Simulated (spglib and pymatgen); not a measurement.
```yaml
crystal:
  lattice:
    - [2.37245, -8.67905, 0.00000]
    - [2.37245, 8.67905, 0.00000]
    - [0.00000, 0.00000, 4.61847]
  atoms:
    - { symbol: Ba, position: [0.39449, 0.60551, 0.25000] }
    - { symbol: Ba, position: [0.60551, 0.39449, 0.75000] }
    - { symbol: As, position: [0.03863, 0.96137, 0.25000] }
    - { symbol: As, position: [0.96137, 0.03863, 0.75000] }
    - { symbol: As, position: [0.24953, 0.75047, 0.75000] }
    - { symbol: As, position: [0.75047, 0.24953, 0.25000] }
    - { symbol: Pd, position: [0.81191, 0.18809, 0.75000] }
    - { symbol: Pd, position: [0.18809, 0.81191, 0.25000] }
```

Task: Write the same structure as an XYZ file.

Result: 
```xyz
8
Lattice="2.3725 -8.6790 0.0000 2.3725 8.6790 0.0000 0.0000 0.0000 4.6185" Properties=species:S:1:pos:R:3 pbc="T T T"
Ba     2.3725     1.8315     1.1546
Ba     2.3725    -1.8315     3.4639
As     2.3725     8.0085     1.1546
As     2.3725    -8.0085     3.4639
As     2.3725     4.3477     3.4639
As     2.3725    -4.3477     1.1546
Pd     2.3725    -5.4142     3.4639
Pd     2.3725     5.4142     1.1546
```

The structure is the DFT-relaxed one (GGA, GGA+U or r2SCAN) of Materials Project entry mp-9767. By spglib and pymatgen, symprec 0.01 Å.
